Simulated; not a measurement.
# BaInSn, from a guessed structure to a relaxed one

Starting from a made-up structure for BaInSn, the aim is the relaxed cell, its shortest contacts and, where a second run follows, its electronic structure.

Calculated with an electronic-structure code; DFT, PBE, plane-wave PAW, files of the set soft_1, scalar-relativistic, no spin, cell and ions relaxed at zero pressure; PAW set soft_1, in the first sound run; inputs show where later runs differ.

### Step 1. Set-up

The structure is trigonal, space group P3m1 (No. 156). The conventional cell has a = 4.824 Å, b = 4.824 Å, c = 5.319 Å, α = 90.00°, β = 90.00°, γ = 120.00°. Nearest to Ba lie 6 Sn at 3.69 to 4.02 Å and 6 In at 3.69 to 4.02 Å. Sn has 3 In at 2.83 Å and 6 Ba at 3.69 to 4.02 Å nearest. In has 3 Sn at 2.83 Å and 6 Ba at 3.69 to 4.02 Å nearest. Farther neighbours are not listed.

### Step 2. Relaxing cell and atoms

The guessed cell has no reason to be at equilibrium. It is relaxed with the atoms, within the space group of the guess.

File input.yaml:

```yaml
crystal:
  lattice:
    - [4.824, 0.0, 0.0]
    - [-2.412, 4.177706548, 0.0]
    - [0.0, 0.0, 5.319]
  atoms:
    - { symbol: Ba, position: [0.0, 0.0, 0.9998] }
    - { symbol: Sn, position: [0.666666667, 0.333333333, 0.4545] }
    - { symbol: In, position: [0.333333333, 0.666666667, 0.5438] }
kpoints:
  mp_grid: { grid: [7, 7, 5] }
scf:
  occupations: { method: fermi_dirac, width: 0.05 }
hamiltonian:
  xc: pbe
  pseudopotentials: { kind: paw, paw: { folder: soft_1 } }
relax:
  f_tol: 0.015
  max_steps: 70
  cell: {}
output:
  forces: true
  stress: true
```

The run is started by

```bash
> dft run input.yaml --threads 4 --pin off --max-ram 8192MiB --backend cpu --events-out ev --progress --plain --runs-dir out
```

Numbers of over 12 decimals in the logs are rounded to 6 here.

What it wrote:

```text
Engine: dft, aarch64-unknown-linux-gnu
Pseudopotentials: kind: paw
Pseudopotential: Ba, paw, valence charge 10, recommended cutoff 420 eV (normal), soft_1/Ba.paw
Pseudopotential: Sn, paw, valence charge 14, recommended cutoff 420 eV (normal), soft_1/Sn.paw
Pseudopotential: In, paw, valence charge 13, recommended cutoff 420 eV (normal), soft_1/In.paw
Functional definition: PBE
  parameter kappa = 0.804
  parameter beta = 0.066725
  exchange = pbe_x(kappa = kappa, mu = beta*pi^2/3)
  correlation = pbe_c(beta = beta)
Crystal: 3 atoms, lattice volume = 107.195 Å³
Basis set: ecut = 420 eV, 2057 PW (Γ), exchange–correlation on 72×72×72 points (8 copies of the dense FFT grid, shifted against one another)
Bands: 23, of which v1, the nominal top of the filled ones, is band 19 counted from 1 (18 counted from 0)
Symmetry: 6 space group operations
Space group: P3m1 (ITA 156), of the structure as read, at distance tolerance 4.8e-5 Å
k-points: 32 of 245 (time reversal used)
Non-local potential: Ba, projectors of the file, l = 0: 3, l = 1: 2, l = 2: 2, l = 3: 2
Non-local potential: Sn, projectors of the file, l = 0: 2, l = 1: 2, l = 2: 2, l = 3: 1
Non-local potential: In, projectors of the file, l = 0: 2, l = 1: 2, l = 2: 2, l = 3: 1
PAW form: soft (Blöchl's): semilocal exchange-correlation on the pseudo side does not see the compensation charge
PAW one-centre angular grid: Ba, 194 points (default); XC on 64 Gauss nodes
PAW one-centre angular grid: Sn, 590 points (default); XC on 64 Gauss nodes
PAW one-centre angular grid: In, 590 points (default); XC on 64 Gauss nodes
Initial density: superposition of atomic densities (chi_scale 0.1, normalization cell, long waves kept (reshape's long-wave potential 0.00 eV rms))
Initial wavefunctions: pseudopotential atomic-orbital guess
Functional: x = pbe(κ = 0.804, μ = 0.219515), c = pbe(β = 0.066725)
SCF iter   1: F=—  HF=-17574.525296 eV  |F-HF|=—  |Δ(HF+E_count)|=         —  Δρ=3.15e-2  dr2=3.11e0  ethr=3.10e-3  ⟨swp⟩=10.1  Hψ=4930  notcnv=0
preconditioner: auto → Kerker (q_TF=auto, 2.285 Å⁻¹)  [metal: Δε(μ)=0.081 eV  Ē_g=14.385 eV  σ=0.050 eV  W_gap=0.36  n_scr=20 (ndim 8)  ℏωp=21.2 eV  f_vac=0.000  D(μ)=1.42/eV (n_scr^D=8)]
SCF iter   2: F=—  HF=-17573.801064 eV  |F-HF|=—  |Δ(HF+E_count)|=   7.24e-1  Δρ=1.78e-2  dr2=1.09e0  ethr=3.10e-3  ⟨swp⟩=3.1  Hψ=1826  notcnv=0
SCF iter   3: F=—  HF=-17573.492933 eV  |F-HF|=—  |Δ(HF+E_count)|=   3.08e-1  Δρ=4.94e-3  dr2=9.08e-2  ethr=2.96e-3  ⟨swp⟩=4.0  Hψ=1296  notcnv=0
SCF iter   4: F=—  HF=-17573.470049 eV  |F-HF|=—  |Δ(HF+E_count)|=   2.29e-2  Δρ=1.68e-3  dr2=6.54e-3  ethr=2.45e-4  ⟨swp⟩=4.4  Hψ=1752  notcnv=0
SCF iter   5: F=—  HF=-17573.469637 eV  |F-HF|=—  |Δ(HF+E_count)|=   4.12e-4  Δρ=4.11e-4  dr2=4.22e-4  ethr=1.77e-5  ⟨swp⟩=2.0  Hψ=975  notcnv=0
SCF iter   6: F=—  HF=-17573.469677 eV  |F-HF|=—  |Δ(HF+E_count)|=   4.02e-5  Δρ=1.34e-4  dr2=4.24e-5  ethr=1.14e-6  ⟨swp⟩=2.1  Hψ=994  notcnv=0
SCF iter   7: F=—  HF=-17573.469687 eV  |F-HF|=—  |Δ(HF+E_count)|=   1.07e-5  Δρ=6.37e-5  dr2=7.84e-6  ethr=1.14e-7  ⟨swp⟩=2.0  Hψ=1299  notcnv=0
SCF iter   8: F=—  HF=-17573.469687 eV  |F-HF|=—  |Δ(HF+E_count)|=   3.70e-7  Δρ=2.18e-5  dr2=1.09e-6  ethr=2.12e-8  ⟨swp⟩=2.0  Hψ=1299  notcnv=0
SCF iter   9: F=—  HF=-17573.469687 eV  |F-HF|=—  |Δ(HF+E_count)|=   1.31e-7  Δρ=7.55e-6  dr2=1.54e-7  ethr=2.94e-9  ⟨swp⟩=3.0  Hψ=1317  notcnv=0
SCF iter  10: F=-17573.469687 eV  HF=-17573.469687 eV  |F-HF|=3.90e-9  |Δ(HF+E_count)|=   5.38e-9  Δρ=2.86e-6  dr2=1.82e-8  ethr=2.70e-10  ⟨swp⟩=5.0  Hψ=2600  notcnv=0
SCF 1 converged in 10 iterations: F = -17573.469687 eV  dr2 = 1.82e-8
  greatest PAW one-centre occupation: 0.990 electrons in one spin orbital (limit 2), on the Sn atom at site 1 (counted from 0), in its partial waves of l = 2
relax step   1: F+E_penalty+E_count = -17573.46968718 eV  Δ(F+E_penalty+E_count) = +0.000e0 eV  max|allowed force component| = 2.539e-1 eV/Å  Δτ_max = 0.0000 Å  P = +0.869 GPa  Ω = 107.195 Å³  (10 SCF iters, dr2 threshold 1.00e-7 eV, accepted)
Crystal: 3 atoms, lattice volume = 109.054 Å³
Basis set: ecut = 420 eV, 2123 PW (Γ), exchange–correlation on 72×72×72 points (8 copies of the dense FFT grid, shifted against one another)
Initial density: handed on by an earlier stage of this run
Initial wavefunctions: those handed on with the density
iter 1 solved again at ethr=1.07e-5 eV; its pass at ethr=3.10e-3 eV (dr2=3.96e-3 eV) is discarded
SCF iter   1: F=—  HF=-17573.512320 eV  |F-HF|=—  |Δ(HF+E_count)|=         —  Δρ=1.96e-3  dr2=3.99e-3  ethr=1.07e-5  ⟨swp⟩=1.8  Hψ=5241  notcnv=0
preconditioner: auto → Resta (q_TF=auto, 2.279 Å⁻¹)  ε∞=3.0  [insulator: Δε(μ)=0.117 eV  Ē_g=12.584 eV  σ=0.050 eV  W_gap=0.53  n_scr=20 (ndim 8)  ℏωp=17.8 eV  f_vac=0.000  D(μ)=1.20/eV (n_scr^D=2)  ε∞_Penn≈3.0]
SCF iter   2: F=—  HF=-17573.511798 eV  |F-HF|=—  |Δ(HF+E_count)|=   5.22e-4  Δρ=1.00e-3  dr2=8.59e-4  ethr=1.07e-5  ⟨swp⟩=2.7  Hψ=1317  notcnv=0
SCF iter   3: F=—  HF=-17573.511874 eV  |F-HF|=—  |Δ(HF+E_count)|=   7.65e-5  Δρ=2.42e-4  dr2=6.50e-5  ethr=2.32e-6  ⟨swp⟩=2.8  Hψ=1265  notcnv=0
SCF iter   4: F=—  HF=-17573.511883 eV  |F-HF|=—  |Δ(HF+E_count)|=   8.95e-6  Δρ=4.63e-5  dr2=3.41e-6  ethr=1.76e-7  ⟨swp⟩=2.9  Hψ=1162  notcnv=0
SCF iter   5: F=—  HF=-17573.511884 eV  |F-HF|=—  |Δ(HF+E_count)|=   1.19e-6  Δρ=1.71e-5  dr2=3.66e-7  ethr=9.21e-9  ⟨swp⟩=2.0  Hψ=1137  notcnv=0
SCF iter   6: F=-17573.511884 eV  HF=-17573.511884 eV  |F-HF|=6.19e-9  |Δ(HF+E_count)|=   8.87e-8  Δρ=3.79e-6  dr2=1.63e-8  ethr=8.11e-10  ⟨swp⟩=5.0  Hψ=2609  notcnv=0
SCF 2 converged in 6 iterations: F = -17573.511884 eV  dr2 = 1.63e-8
relax step   2: F+E_penalty+E_count = -17573.51188435 eV  Δ(F+E_penalty+E_count) = -4.220e-2 eV  max|allowed force component| = 1.636e-1 eV/Å  Δτ_max = 0.0551 Å  P = -0.117 GPa  Ω = 109.054 Å³  energy of the carried Pulay correction = -1.628e-4 eV  (6 SCF iters, dr2 threshold 3.00e-7 eV, accepted)
Crystal: 3 atoms, lattice volume = 108.060 Å³
iter 1 solved again at ethr=2.48e-5 eV; its pass at ethr=3.10e-3 eV (dr2=9.19e-3 eV) is discarded
SCF iter   1: F=—  HF=-17573.528705 eV  |F-HF|=—  |Δ(HF+E_count)|=         —  Δρ=2.96e-3  dr2=9.24e-3  ethr=2.48e-5  ⟨swp⟩=2.0  Hψ=5106  notcnv=0
preconditioner: auto → Resta (q_TF=auto, 2.282 Å⁻¹)  ε∞=2.8  [insulator: Δε(μ)=0.174 eV  Ē_g=15.637 eV  σ=0.050 eV  W_gap=0.64  n_scr=20 (ndim 8)  ℏωp=21.1 eV  f_vac=0.000  D(μ)=0.89/eV (n_scr^D=2)  ε∞_Penn≈2.8]
SCF iter   2: F=—  HF=-17573.526743 eV  |F-HF|=—  |Δ(HF+E_count)|=   1.96e-3  Δρ=1.45e-3  dr2=1.53e-3  ethr=2.48e-5  ⟨swp⟩=2.1  Hψ=1171  notcnv=0
SCF iter   3: F=—  HF=-17573.526670 eV  |F-HF|=—  |Δ(HF+E_count)|=   7.30e-5  Δρ=3.75e-4  dr2=1.08e-4  ethr=4.13e-6  ⟨swp⟩=2.0  Hψ=1230  notcnv=0
SCF iter   4: F=—  HF=-17573.526707 eV  |F-HF|=—  |Δ(HF+E_count)|=   3.68e-5  Δρ=6.38e-5  dr2=6.23e-6  ethr=2.92e-7  ⟨swp⟩=2.3  Hψ=1015  notcnv=0
SCF iter   5: F=—  HF=-17573.526709 eV  |F-HF|=—  |Δ(HF+E_count)|=   1.98e-6  Δρ=2.14e-5  dr2=6.77e-7  ethr=1.68e-8  ⟨swp⟩=2.0  Hψ=1297  notcnv=0
SCF iter   6: F=-17573.526709 eV  HF=-17573.526709 eV  |F-HF|=7.14e-9  |Δ(HF+E_count)|=   1.65e-7  Δρ=5.23e-6  dr2=2.76e-8  ethr=8.11e-10  ⟨swp⟩=5.0  Hψ=2618  notcnv=0
SCF 3 converged in 6 iterations: F = -17573.526709 eV  dr2 = 2.76e-8
relax step   3: F+E_penalty+E_count = -17573.52670894 eV  Δ(F+E_penalty+E_count) = -1.482e-2 eV  max|allowed force component| = 5.284e-2 eV/Å  Δτ_max = 0.0992 Å  P = +0.091 GPa  Ω = 108.060 Å³  energy of the carried Pulay correction = -7.636e-5 eV  (6 SCF iters, dr2 threshold 3.00e-7 eV, accepted)
Crystal: 3 atoms, lattice volume = 108.427 Å³
iter 1 solved again at ethr=1.86e-6 eV; its pass at ethr=3.10e-3 eV (dr2=6.88e-4 eV) is discarded
SCF iter   1: F=—  HF=-17573.527962 eV  |F-HF|=—  |Δ(HF+E_count)|=         —  Δρ=5.04e-4  dr2=7.46e-4  ethr=1.86e-6  ⟨swp⟩=2.8  Hψ=4509  notcnv=0
preconditioner: auto → Resta (q_TF=auto, 2.281 Å⁻¹)  ε∞=2.8  [insulator: Δε(μ)=0.162 eV  Ē_g=15.663 eV  σ=0.050 eV  W_gap=0.57  n_scr=20 (ndim 8)  ℏωp=21.1 eV  f_vac=0.000  D(μ)=0.88/eV (n_scr^D=2)  ε∞_Penn≈2.8]
SCF iter   2: F=—  HF=-17573.527778 eV  |F-HF|=—  |Δ(HF+E_count)|=   1.84e-4  Δρ=2.36e-4  dr2=1.08e-4  ethr=1.86e-6  ⟨swp⟩=2.8  Hψ=1071  notcnv=0
SCF iter   3: F=—  HF=-17573.527749 eV  |F-HF|=—  |Δ(HF+E_count)|=   2.90e-5  Δρ=6.78e-5  dr2=5.74e-6  ethr=2.92e-7  ⟨swp⟩=2.0  Hψ=909  notcnv=0
SCF iter   4: F=-17573.527749 eV  HF=-17573.527749 eV  |F-HF|=2.23e-8  |Δ(HF+E_count)|=   5.79e-7  Δρ=1.16e-5  dr2=1.67e-7  ethr=4.72e-10  ⟨swp⟩=4.0  Hψ=3390  notcnv=0
SCF 4 converged in 4 iterations: F = -17573.527749 eV  dr2 = 1.67e-7
relax step   4: F+E_penalty+E_count = -17573.52774875 eV  Δ(F+E_penalty+E_count) = -1.040e-3 eV  max|allowed force component| = 1.328e-2 eV/Å  Δτ_max = 0.0140 Å  P = +0.013 GPa  Ω = 108.427 Å³  energy of the carried Pulay correction = -1.084e-4 eV  (4 SCF iters, dr2 threshold 1.74e-7 eV, accepted)
Crystal: 3 atoms, lattice volume = 108.863 Å³
iter 1 solved again at ethr=5.84e-7 eV; its pass at ethr=3.10e-3 eV (dr2=2.16e-4 eV) is discarded
SCF iter   1: F=—  HF=-17573.527827 eV  |F-HF|=—  |Δ(HF+E_count)|=         —  Δρ=2.88e-4  dr2=2.34e-4  ethr=5.84e-7  ⟨swp⟩=3.0  Hψ=4524  notcnv=0
preconditioner: auto → Resta (q_TF=auto, 2.279 Å⁻¹)  ε∞=2.8  [insulator: Δε(μ)=0.149 eV  Ē_g=15.651 eV  σ=0.050 eV  W_gap=0.52  n_scr=20 (ndim 8)  ℏωp=21.1 eV  f_vac=0.000  D(μ)=0.88/eV (n_scr^D=2)  ε∞_Penn≈2.8]
SCF iter   2: F=—  HF=-17573.527766 eV  |F-HF|=—  |Δ(HF+E_count)|=   6.07e-5  Δρ=1.44e-4  dr2=3.81e-5  ethr=5.84e-7  ⟨swp⟩=2.3  Hψ=996  notcnv=0
SCF iter   3: F=—  HF=-17573.527758 eV  |F-HF|=—  |Δ(HF+E_count)|=   8.50e-6  Δρ=3.91e-5  dr2=1.83e-6  ethr=1.03e-7  ⟨swp⟩=2.2  Hψ=936  notcnv=0
SCF iter   4: F=—  HF=-17573.527759 eV  |F-HF|=—  |Δ(HF+E_count)|=   1.68e-6  Δρ=1.13e-5  dr2=1.67e-7  ethr=4.94e-9  ⟨swp⟩=2.0  Hψ=1138  notcnv=0
SCF iter   5: F=-17573.527759 eV  HF=-17573.527759 eV  |F-HF|=6.06e-9  |Δ(HF+E_count)|=   7.17e-8  Δρ=3.16e-6  dr2=1.46e-8  ethr=6.52e-11  ⟨swp⟩=5.0  Hψ=2884  notcnv=0
SCF 5 converged in 5 iterations: F = -17573.527759 eV  dr2 = 1.46e-8
relax step   5: F+E_penalty+E_count = -17573.52775949 eV  Δ(F+E_penalty+E_count) = -1.075e-5 eV  max|allowed force component| = 1.696e-2 eV/Å  Δτ_max = 0.0067 Å  P = -0.078 GPa  Ω = 108.863 Å³  energy of the carried Pulay correction = -1.464e-4 eV  (5 SCF iters, dr2 threshold 2.41e-8 eV, accepted)
Crystal: 3 atoms, lattice volume = 108.579 Å³
iter 1 solved again at ethr=3.15e-7 eV; its pass at ethr=3.10e-3 eV (dr2=1.17e-4 eV) is discarded
SCF iter   1: F=—  HF=-17573.527961 eV  |F-HF|=—  |Δ(HF+E_count)|=         —  Δρ=1.97e-4  dr2=1.32e-4  ethr=3.15e-7  ⟨swp⟩=2.9  Hψ=4436  notcnv=0
preconditioner: auto → Resta (q_TF=auto, 2.280 Å⁻¹)  ε∞=2.8  [insulator: Δε(μ)=0.151 eV  Ē_g=15.646 eV  σ=0.050 eV  W_gap=0.53  n_scr=20 (ndim 8)  ℏωp=21.1 eV  f_vac=0.000  D(μ)=0.88/eV (n_scr^D=2)  ε∞_Penn≈2.8]
SCF iter   2: F=—  HF=-17573.527928 eV  |F-HF|=—  |Δ(HF+E_count)|=   3.34e-5  Δρ=9.41e-5  dr2=1.88e-5  ethr=3.15e-7  ⟨swp⟩=2.6  Hψ=1099  notcnv=0
SCF iter   3: F=—  HF=-17573.527921 eV  |F-HF|=—  |Δ(HF+E_count)|=   6.82e-6  Δρ=2.72e-5  dr2=9.17e-7  ethr=5.08e-8  ⟨swp⟩=2.0  Hψ=909  notcnv=0
SCF iter   4: F=—  HF=-17573.527919 eV  |F-HF|=—  |Δ(HF+E_count)|=   2.13e-6  Δρ=6.62e-6  dr2=5.67e-8  ethr=2.48e-9  ⟨swp⟩=2.4  Hψ=1127  notcnv=0
SCF iter   5: F=-17573.527919 eV  HF=-17573.527919 eV  |F-HF|=5.17e-10  |Δ(HF+E_count)|=   8.34e-9  Δρ=2.02e-6  dr2=4.54e-9  ethr=4.86e-11  ⟨swp⟩=5.0  Hψ=2760  notcnv=0
SCF 6 converged in 5 iterations: F = -17573.527919 eV  dr2 = 4.54e-9
relax step   6: F+E_penalty+E_count = -17573.52791880 eV  Δ(F+E_penalty+E_count) = -1.593e-4 eV  max|allowed force component| = 4.612e-3 eV/Å  Δτ_max = 0.0054 Å  P = -0.001 GPa  Ω = 108.579 Å³  energy of the carried Pulay correction = -1.216e-4 eV  (5 SCF iters, dr2 threshold 1.80e-8 eV, accepted)
Initial wavefunctions: pseudopotential atomic-orbital guess (no wavefunctions were taken with the density)
iter 1 solved again at ethr=7.53e-7 eV; its pass at ethr=3.10e-3 eV (dr2=2.79e-4 eV) is discarded
SCF iter   1: F=—  HF=-17573.527993 eV  |F-HF|=—  |Δ(HF+E_count)|=         —  Δρ=6.12e-5  dr2=1.61e-7  ethr=7.53e-7  ⟨swp⟩=3.1  Hψ=6001  notcnv=0
eigensolver tolerance schedule: the retry pair's looser diagonalisation over-reported the residual by 1730.29 of it (diagonalisation noise at 0.73 of the residual, at the tolerance the schedule requests for it); recorded, not acted on — ethr = c·dr2/N_el stays at c = 1.0e-1
preconditioner: auto → Resta (q_TF=auto, 2.280 Å⁻¹)  ε∞=2.8  [insulator: Δε(μ)=0.151 eV  Ē_g=15.650 eV  σ=0.050 eV  W_gap=0.52  n_scr=20 (ndim 8)  ℏωp=21.1 eV  f_vac=0.000  D(μ)=0.88/eV (n_scr^D=2)  ε∞_Penn≈2.8]
SCF iter   2: F=—  HF=-17573.528028 eV  |F-HF|=—  |Δ(HF+E_count)|=   3.50e-5  Δρ=3.09e-5  dr2=4.03e-8  ethr=4.35e-10  ⟨swp⟩=2.6  Hψ=1375  notcnv=0
SCF iter   3: F=—  HF=-17573.528040 eV  |F-HF|=—  |Δ(HF+E_count)|=   1.22e-5  Δρ=4.97e-6  dr2=1.69e-9  ethr=1.09e-10  ⟨swp⟩=2.8  Hψ=1285  notcnv=0
SCF iter   4: F=—  HF=-17573.528041 eV  |F-HF|=—  |Δ(HF+E_count)|=   3.04e-7  Δρ=3.26e-7  dr2=9.74e-11  ethr=4.58e-12  ⟨swp⟩=2.0  Hψ=1298  notcnv=0
SCF iter   5: F=-17573.528041 eV  HF=-17573.528041 eV  |F-HF|=4.37e-11  |Δ(HF+E_count)|=  8.73e-11  Δρ=9.64e-8  dr2=9.27e-12  ethr=1.00e-12  ⟨swp⟩=6.8  Hψ=3561  notcnv=0
SCF 7 converged in 5 iterations: F = -17573.528041 eV  dr2 = 9.27e-12
relax step   7: F+E_penalty+E_count = -17573.52804067 eV  Δ(F+E_penalty+E_count) = -1.219e-4 eV  max|allowed force component| = 4.612e-3 eV/Å  Δτ_max = 0.0000 Å  P = -0.001 GPa  Ω = 108.579 Å³  stress off target by 6.90e-3 GPa  SCF on the basis re-selected at this cell (its energy is not comparable with the rows above)  (5 SCF iters)
basis re-selected at this cell: Δ(F+E_penalty+E_count) = -1.219e-4 eV, ΔP = -0.000 GPa vs the last step (what re-selecting the basis moved, of the pressure what is left beyond the Pulay correction that the steps carried, after the strain that the cell walked since its last selection, with what the two solves' SCF thresholds leave and, on support functions, any second-order correction that the steps lacked; it is no m [...]
SCF converged after 5 iterations
Free energy (F): -17573.528041 eV
Harris-Foulkes:  -17573.528041 eV  (|F-HF|=4.37e-11)
Internal energy: -17573.520004 eV  (E = F + TS)
E sigma→0 (E₀):  -17573.524022 eV
Entropy (-TS):   -0.008037 eV (-2.679 meV/atom)
Fermi energy:    8.324260 eV
--- Per-component energies (eV) ---
  E_band       = -214.118188
  E_kinetic    = 544.191561
  E_local      = -2953.064262  (includes V_loc(G=0)·N_el)
  E_nonlocal   = 564.006124
  E_hartree    = 1284.619747
  E_xc         = -466.528572
  E_vxc        = -297.132063  (∫ρ·V_xc dr)
  E_paw        = -13772.937828  (= ΣΔE_a)
  E_vpaw       = -641.359464  (= ΣTr[D̂ρ^β])
  E_aug_tail   = 0.000447  (compensation charges beyond the density's cutoff)
  E_ewald      = -2773.807221
  E_smearing   = -0.008037  (= −TS)
  E_closure    = 0.000000  (closes the sum)
  Σ components = -17573.528041   (vs F -17573.528041, Δ=0.00e0)
--- Forces (eV/Å), atoms counted from 1 ---
  atom   1  Ba     0.00000000    -0.00000000    -0.00373105
  atom   2  Sn     0.00000000    -0.00000000     0.00461237
  atom   3  In     0.00000000     0.00000000    -0.00088095
  max |Σ_I F_I| component: 3.68e-7 eV/Å
--- Stress (GPa, compression-positive) ---
       -0.005637       0.000000       0.000000
        0.000000      -0.005637       0.000000
       -0.000000       0.000000       0.006897
  P = ⅓ Tr σ = -0.0015 GPa (-0.015 kbar)
--- Relaxed structure (6 steps of the walk, 6 accepted, 1 SCFs on fresh bases) ---
  F+E_penalty+E_count = -17573.52804067 eV   max|allowed force component| = 4.612e-3 eV/Å   (the final SCF, on the basis selected at the relaxed cell)
  cell:  # Å, volume = 108.5788 Å³
    - [4.903029, 0, 0.0]
    - [-2.451515, 4.246148, 0]
    - [0.0, 0, 5.215376]
  atoms:
    - { symbol: Ba, position: [0, 0, 0.998059] }
    - { symbol: Sn, position: [0.666667, 0.333333, 0.429417] }
    - { symbol: In, position: [0.333333, 0.666667, 0.570624] }
```

Run time: 24 s. Hardware: 4 threads of Arm Neoverse N1, shared host; peak memory 0.43 GiB.

Step by step:

```
step  energy less that of the first step (eV)  largest force component (eV/Å)  pressure (GPa)  volume (Å³)
   1                                   0.0000                          0.2539            0.87       107.20
   2                                  -0.0422                          0.1636           -0.12       109.05
   3                                  -0.0570                          0.0528            0.09       108.06
   4                                  -0.0581                          0.0133            0.01       108.43
   5                                  -0.0581                          0.0170           -0.08       108.86
   6                                  -0.0582                          0.0046            0.00       108.58
  7*                                  -0.0584                          0.0046            0.00       108.58
```

Relaxation steps marked * repeat the geometry before them on a plane-wave basis chosen anew for their cell, so energy and pressure can jump there.

Forces are held to the 6 operations that the run works with; a distortion that breaks them can't arise in this run.

```
conventional cell, symmetrised  before  after  change
                         a (Å)   4.824  4.903  +1.6 %
                         b (Å)   4.824  4.903  +1.6 %
                         c (Å)   5.319  5.215  -1.9 %
              volume (Å³/atom)   35.73  36.19  +1.3 %
```

The atoms that moved most (Å, as changes of fractional coordinates times the final cell):

```
atom     dx     dy      dz  length
 In3  0.000  0.000   0.140   0.140
 Sn2  0.000  0.000  -0.131   0.131
 Ba1  0.000  0.000  -0.009   0.009
```

The relaxed structure:

```cif
data_structure
_symmetry_space_group_name_H-M 'P 1'
_symmetry_Int_Tables_number 1
_cell_length_a 4.9030
_cell_length_b 4.9030
_cell_length_c 5.2154
_cell_angle_alpha 90.000
_cell_angle_beta 90.000
_cell_angle_gamma 120.000
_cell_volume 108.58
loop_
_atom_site_label
_atom_site_type_symbol
_atom_site_fract_x
_atom_site_fract_y
_atom_site_fract_z
_atom_site_occupancy
Ba1 Ba 0.00000 0.00000 0.99806 1
Sn2 Sn 0.66667 0.33333 0.42942 1
In3 In 0.33333 0.66667 0.57062 1
```

Numbers from this step:

```
free energy             : -17573.5280 eV
energy at zero smearing : -17573.5240 eV
smearing term TS        : 0.008037 eV
Fermi energy            : 8.324 eV
electrons               : 37
symmetry operations     : 6
pressure                : -0.001459 GPa
```

Shortest distances by pair of elements, guess and relaxed (not always the same contact):

```
 pair  guess (Å)  relaxed (Å)
In–Sn      2.825        2.925
Ba–In      3.693        3.603
Ba–Sn      3.689        3.616
Ba–Ba      4.824        4.903
Sn–Sn      4.824        4.903
```

The relaxation ends with a largest force component of 0.0046 eV/Å and a pressure of 0.00 GPa.

[end of part 1 of 2]

[Logs are printed without paths, hosts, clocks, repeated set-up lines and the standing remarks that a program may print on its own settings, such as how far it seeks lower states.]

[Hosts, paths, dates, database ids (printed as entryN), source tags and the programs' standing remarks are cut or masked in the printed files.]
